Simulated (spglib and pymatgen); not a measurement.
Space group R-3m, hexagonal axes (No. 166); a = b = 4.4135 Å, c = 24.4853 Å, α = β = 90.00°, γ = 120.00°

```csv
atom,site,symmetry,x,y,z
Er,3a,-3m,0.0000,0.0000,0.0000
Tl,3b,-3m,0.0000,0.0000,0.5000
Te,6c,3m,0.0000,0.0000,0.2631
```

**Question.** List all atoms of the conventional cell.

**Answer.** 12 atoms, in fractional coordinates:

| atom | x | y | z |
|---|---|---|---|
| Er | 0.0000 | 0.0000 | 0.0000 |
| Er | 0.3333 | 0.6667 | 0.6667 |
| Er | 0.6667 | 0.3333 | 0.3333 |
| Tl | 0.0000 | 0.0000 | 0.5000 |
| Tl | 0.3333 | 0.6667 | 0.1667 |
| Tl | 0.6667 | 0.3333 | 0.8333 |
| Te | 0.0000 | 0.0000 | 0.2631 |
| Te | 0.0000 | 0.0000 | 0.7369 |
| Te | 0.3333 | 0.6667 | 0.4036 |
| Te | 0.3333 | 0.6667 | 0.9298 |
| Te | 0.6667 | 0.3333 | 0.0702 |
| Te | 0.6667 | 0.3333 | 0.5964 |

Structure: Materials Project mp-1007907, relaxed with DFT. Analysis: spglib and pymatgen, 0.01 Å.
